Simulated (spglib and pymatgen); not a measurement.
Space group I4₁/amd, origin choice 1 (No. 141); a = 7.339 Å, b = 7.339 Å, c = 6.510 Å, α = 90.00°, β = 90.00°, γ = 90.00°

| atom | site | symmetry | x | y | z |
|---|---|---|---|---|---|
| Pr | 4a | -4m2 | 0.0000 | 0.0000 | 0.0000 |
| As | 4b | -4m2 | 0.0000 | 0.0000 | 0.5000 |
| O | 16h | .m. | 0.3220 | 0.0000 | 0.0833 |

**Question.** How many optical modes are there at Γ, of which symmetry, and which show in IR and Raman spectra?

**Answer.** Point group 4/mmm, 12 atoms in the primitive cell, 36 modes. Γ = 2A1g + A2g + 4B1g + B2g + 5Eg + A1u + 4A2u + B1u + 2B2u + 5Eu. Acoustic: A2u + Eu. IR active: 3A2u + 4Eu. Raman active: 2A1g + 4B1g + B2g + 5Eg. Silent: A2g + A1u + B1u + 2B2u. (Labels as in phonopy's character tables, standard setting.)

**Question.** State what symmetry allows for the dielectric, piezoelectric and elastic tensors.

**Answer.** 
| Property | Value |
|---|---|
| Point group | 4/mmm |
| Centre of inversion | yes |
| Chiral (Sohncke) group | no |
| Spontaneous polarisation | forbidden |
| Dielectric tensor | 2 independent; non-zero ε11, ε22, ε33 |
| Piezoelectric tensor | all zero |
| Elastic tensor | 6 independent; non-zero C11, C12, C13, C22, C23, C33, C44, C55, C66 |

(Cartesian frame: a along x, b in the xy plane; Voigt indices.)

The structure is the DFT-relaxed one (GGA, GGA+U or r2SCAN) of Materials Project entry mp-768863. Analysis: spglib and pymatgen, 0.01 Å.
